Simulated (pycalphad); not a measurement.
Source of the numbers: pycalphad with the COST 507 light-alloy database (1999); pressure 1 atm. The data set is of 1999 and partly superseded. Phase fractions are per mole of atoms.

### Question
Give the equilibrium state of Al-3.04Zn-0.43Sn (at.%) at 675 K.

### Answer
```
T = 675.00 K, P = 101325 Pa, N = 1 mol of atoms
G = -24379 J/mol, H = 10572 J/mol, S = 51.78 J/(mol K)  (SER reference)
chemical potentials (J/mol): Al -23772, Zn -41026, Sn -43071
phase             fraction      x(Al)      x(Zn)      x(Sn)
FCC_A1              0.9951     0.9695     0.0300   0.000471
LIQUID              0.0049     0.1190     0.1051     0.7760
```

### Question
Give the equilibrium state of Al-3.04Zn-0.43Sn (at.%) at 350 K.

### Answer
```
T = 350.00 K, P = 101325 Pa, N = 1 mol of atoms
G = -10221 J/mol, H = 1459 J/mol, S = 33.37 J/(mol K)  (SER reference)
chemical potentials (J/mol): Al -10046, Zn -14681, Sn -18039
phase             fraction      x(Al)      x(Zn)      x(Sn)
FCC_A1              0.9781     0.9869     0.0131   2.22e-07
HCP_ZN              0.0176   0.000674     0.9993   1.75e-05
BCT_A5              0.0043   0.000778     0.0025     0.9967
```

FCC_A1 is fcc; HCP_ZN is hcp (Zn); BCT_A5 is bct (Sn).
